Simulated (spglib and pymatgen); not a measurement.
# KHg$_{3}$: one structure

An unreduced description of a crystal follows.

```
CELL_PARAMETERS angstrom
      2.55366     2.63566    -6.09414
      4.31448    -3.94707    -4.05121
     -0.00982    -5.93265    -6.72199
ATOMIC_POSITIONS crystal
  Hg 0.64505 0.03025 0.31231
  Hg 0.10539 0.03025 0.31231
  Hg 0.64505 0.49058 0.31231
  Hg 0.49161 0.83714 0.81231
  Hg 0.95194 0.83714 0.81231
  Hg 0.95194 0.37680 0.81231
  K  0.46516 0.35036 0.81231
  K  0.13183 0.51702 0.31231
```

### Question
What is the symmetry of this crystal? Give space group, standard cell and sites.

### Answer
Hexagonal, point group 6/mmm, Pearson symbol hP8; the primitive cell holds 8 atoms. Sites, in one of the equivalent choices of origin:

Space group P6₃/mmc (No. 194); a = b = 7.1138 Å, c = 5.4567 Å, α = β = 90.00°, γ = 120.00°

```
atom  site  symmetry       x       y       z
----  ----  --------  ------  ------  ------
K       2d      -6m2  0.6667  0.3333  0.2500
Hg      6h       mm2  0.1534  0.3069  0.2500
```

Coordinates from mp-1185099 of the Materials Project (computed, not measured). (spglib and pymatgen; tolerance 0.01 Å.)
